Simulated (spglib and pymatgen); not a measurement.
Simulated powder pattern, Cu Kα, λ = 1.54184 Å (kinematic, ideal powder, no thermal factors, no anomalous dispersion; the 14 strongest lines at most, above 1 %, up to 2θ = 90°):

| 2θ (°) | I/Imax (%) |
|---|---|
| 19.33 | 10 |
| 22.09 | 30 |
| 28.20 | 8.3 |
| 34.41 | 100 |
| 35.52 | 9.0 |
| 39.23 | 17 |
| 40.30 | 32 |
| 46.43 | 8.4 |
| 54.79 | 5.0 |
| 57.50 | 22 |
| 58.31 | 11 |
| 68.02 | 13 |
| 69.49 | 24 |
| 72.54 | 11 |

### Question
Pick the candidate that matches the pattern.
A) LiIn3, I4/mmm (No. 139), a = b = 4.4760 Å, c = 9.1860 Å, α = β = γ = 90.00°
B) LiMg3, Imm2 (No. 44), a = 3.1395 Å, b = 10.1137 Å, c = 5.4553 Å, α = β = γ = 90.00°
C) Li13In3, Fd-3m, origin choice 1 (No. 227), a = b = c = 13.2158 Å, α = β = γ = 90.00°
D) LiMg3, I4/mmm (No. 139), a = b = 4.5464 Å, c = 8.4844 Å, α = β = γ = 90.00°

### Answer
A, LiIn3, I4/mmm (No. 139), a = b = 4.4760 Å, c = 9.1860 Å, α = β = γ = 90.00°

Other candidates: Li13In3, DFT-relaxed, Materials Project mp-510430; LiMg3, DFT-relaxed, Materials Project mp-1094567; LiMg3, DFT-relaxed, Materials Project mp-1094596.

The structure is the DFT-relaxed one (GGA, GGA+U or r2SCAN) of Materials Project entry mp-973748. By spglib and pymatgen, symprec 0.01 Å.
